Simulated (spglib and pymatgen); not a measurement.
Space group P-62m (No. 189); a = 6.6771 Å, b = 6.6771 Å, c = 3.5666 Å, α = 90.00°, β = 90.00°, γ = 120.00°

```
atom  site  symmetry       x       y       z
----  ----  --------  ------  ------  ------
Mn      3g       m2m  0.4033  0.4033  0.5000
Ge      1b      -62m  0.0000  0.0000  0.5000
Ge      2c      -6..  0.3333  0.6667  0.0000
Pd      3f       m2m  0.0000  0.2649  0.0000
```

All Ge atoms are moved by 0.15 Å along [100], the rest is kept.

Task: What space group results, and how do the sites split?

Result: Orthorhombic, point group mm2 (order 4, from 12), Pearson symbol oS18. Sites in one of the equivalent settings:

Space group Amm2 (No. 38); a = 3.5666 Å, b = 11.5651 Å, c = 6.6771 Å, α = β = γ = 90.00°

```json
[
 {"atom": "Mn", "site": "4e", "symmetry": "m..", "x": "0.5000", "y": "0.2016", "z": "0.2016"},
 {"atom": "Mn", "site": "2b", "symmetry": "mm2", "x": "0.5000", "y": "0.5000", "z": "0.0967"},
 {"atom": "Ge", "site": "2b", "symmetry": "mm2", "x": "0.5000", "y": "0.5000", "z": "0.5225"},
 {"atom": "Ge", "site": "4d", "symmetry": "m..", "x": "0.0000", "y": "0.3333", "z": "0.0225"},
 {"atom": "Pd", "site": "4d", "symmetry": "m..", "x": "0.0000", "y": "0.3675", "z": "0.3675"},
 {"atom": "Pd", "site": "2a", "symmetry": "mm2", "x": "0.0000", "y": "0.0000", "z": "0.2649"}
]
```

Structure: Materials Project mp-610972, relaxed with DFT. Worked out with spglib and pymatgen to 0.01 Å.
